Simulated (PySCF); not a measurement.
Gas-phase reaction: 2 Ge₃H₈ + 3 Si₂H₆ + C₂H₆ → 6 H₃SiGeH₃ + C₂H₄

Energies from PySCF, thermal terms from the rigid-rotor harmonic-oscillator model, ideal gas at 1 bar. † marks an energy on the PBE0/def2-TZVP geometry and frequencies. MP2 freezes the core. All species are closed-shell singlets. Ge: all electrons, no relativistic terms. MP2 isn't extrapolated to the basis-set limit.

LDA/def2-TZVP† gives ΔH°(298 K) = 195 kJ.

What do MP2/def2-SVP†, PBE0/def2-QZVP†, PBE/def2-TZVP† give?

MP2/def2-SVP†: 174 kJ; PBE0/def2-QZVP†: 175 kJ; PBE/def2-TZVP†: 166 kJ. For scale, ΔH°(298 K) is 195 kJ at this level, 160 kJ at ωB97M-V/def2-TZVP†, and runs from 132 to 195 kJ over the 18 levels computed.
